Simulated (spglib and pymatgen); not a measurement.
**Dy$_{6}$Al$_{7}$Cu$_{16}$ structure problem**

```
CELL_PARAMETERS angstrom
      0.00000     6.14974     6.14974
      6.14974     0.00000     6.14974
      6.14974     6.14974     0.00000
ATOMIC_POSITIONS crystal
  Dy 0.71348 0.71348 0.28652
  Dy 0.28652 0.28652 0.71348
  Dy 0.28652 0.71348 0.71348
  Dy 0.71348 0.28652 0.28652
  Dy 0.71348 0.28652 0.71348
  Dy 0.28652 0.71348 0.28652
  Al 0.00000 0.00000 0.00000
  Al 0.00000 0.00000 0.50000
  Al 0.50000 0.50000 0.00000
  Al 0.50000 0.00000 0.00000
  Al 0.00000 0.50000 0.50000
  Al 0.00000 0.50000 0.00000
  Al 0.50000 0.00000 0.50000
  Cu 0.87837 0.87837 0.36489
  Cu 0.12163 0.12163 0.63511
  Cu 0.12163 0.63511 0.12163
  Cu 0.87837 0.36489 0.87837
  Cu 0.87837 0.87837 0.87837
  Cu 0.12163 0.12163 0.12163
  Cu 0.63511 0.12163 0.12163
  Cu 0.36489 0.87837 0.87837
  Cu 0.67312 0.67312 0.98064
  Cu 0.32688 0.32688 0.01936
  Cu 0.32688 0.01936 0.32688
  Cu 0.67312 0.98064 0.67312
  Cu 0.67312 0.67312 0.67312
  Cu 0.32688 0.32688 0.32688
  Cu 0.01936 0.32688 0.32688
  Cu 0.98064 0.67312 0.67312
```

### Question
Write the same structure as an XYZ file.

### Answer

```xyz
29
Lattice="0.0000 6.1497 6.1497 6.1497 0.0000 6.1497 6.1497 6.1497 0.0000" Properties=species:S:1:pos:R:3 pbc="T T T"
Dy     6.1497     6.1497     8.7754
Dy     6.1497     6.1497     3.5240
Dy     8.7754     6.1497     6.1497
Dy     3.5240     6.1497     6.1497
Dy     6.1497     8.7754     6.1497
Dy     6.1497     3.5240     6.1497
Al     0.0000     0.0000     0.0000
Al     3.0749     3.0749     0.0000
Al     3.0749     3.0749     6.1497
Al     0.0000     3.0749     3.0749
Al     6.1497     3.0749     3.0749
Al     3.0749     0.0000     3.0749
Al     3.0749     6.1497     3.0749
Cu     7.6457     7.6457    10.8035
Cu     4.6538     4.6538     1.4960
Cu     4.6538     1.4960     4.6538
Cu     7.6457    10.8035     7.6457
Cu    10.8035    10.8035    10.8035
Cu     1.4960     1.4960     1.4960
Cu     1.4960     4.6538     4.6538
Cu    10.8035     7.6457     7.6457
Cu    10.1702    10.1702     8.2790
Cu     2.1293     2.1293     4.0205
Cu     2.1293     4.0205     2.1293
Cu    10.1702     8.2790    10.1702
Cu     8.2790     8.2790     8.2790
Cu     4.0205     4.0205     4.0205
Cu     4.0205     2.1293     2.1293
Cu     8.2790    10.1702    10.1702
```

Structure: Materials Project mp-1194170, relaxed with DFT. By spglib and pymatgen, symprec 0.01 Å.
